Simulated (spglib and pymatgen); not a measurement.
**Ba2YbReO6 in Fm-3m**

Space group Fm-3m (No. 225); a = b = c = 8.428 Å, α = β = γ = 90.00°

| atom | site | symmetry | x | y | z |
|---|---|---|---|---|---|
| Ba | 8c | -43m | 0.2500 | 0.2500 | 0.2500 |
| Yb | 4b | m-3m | 0.5000 | 0.5000 | 0.5000 |
| Re | 4a | m-3m | 0.0000 | 0.0000 | 0.0000 |
| O | 24e | 4m.m | 0.0000 | 0.0000 | 0.2304 |

How many optical modes are there at Γ, of which symmetry, and which show in IR and Raman spectra?

Point group m-3m, 10 atoms in the primitive cell, 30 modes. Γ = A1g + Eg + T1g + 2T2g + 5T1u + T2u. Acoustic: T1u. IR active: 4T1u. Raman active: A1g + Eg + 2T2g. Silent: T1g + T2u. (Labels as in phonopy's character tables, standard setting.)

State what symmetry allows for the dielectric, piezoelectric and elastic tensors.


```
Property                                                                                Value
------------------------  -------------------------------------------------------------------
Point group                                                                              m-3m
Centre of inversion                                                                       yes
Chiral (Sohncke) group                                                                     no
Spontaneous polarisation                                                            forbidden
Dielectric tensor                                       1 independent; non-zero ε11, ε22, ε33
Piezoelectric tensor                                                                 all zero
Elastic tensor            3 independent; non-zero C11, C12, C13, C22, C23, C33, C44, C55, C66
```

(Cartesian frame: a along x, b in the xy plane; Voigt indices.)

The structure is the DFT-relaxed one (GGA, GGA+U or r2SCAN) of Materials Project entry mp-13935. Worked out with spglib and pymatgen to 0.01 Å.
